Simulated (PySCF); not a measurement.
Gas-phase reaction: 2 WCl6 + 3 O2 = 2 WO3 + 6 Cl2

Method: PySCF energies (xtb for GFN2) plus ideal-gas RRHO corrections (1 bar). † marks an energy on the PBE0/def2-TZVP geometry and frequencies; other levels use their own. CCSD(T) freezes the core. Open shells (unrestricted): O2 (multiplicity 3); the rest are closed-shell singlets. GFN2 has no spin-polarisation term. W: scalar-relativistic def2 core potential, no spin-orbit coupling. CCSD(T) isn't extrapolated to the basis-set limit. Warning, large T1 diagnostic: WCl6, WO3 (CCSD(T)/def2-SVP†).

```
level              ΔH°(298 K), kJ
-----------------  --------------
CCSD(T)/def2-SVP†             528
GFN2-xTB                        ?
PBE/def2-SVP                  615
PBE0/def2-QZVP†               471
LDA/def2-TZVP†                  ?
```

Q: Complete the blanks.

A: 
- GFN2-xTB, ΔH°(298 K), kJ: 394
- LDA/def2-TZVP†, ΔH°(298 K), kJ: 552
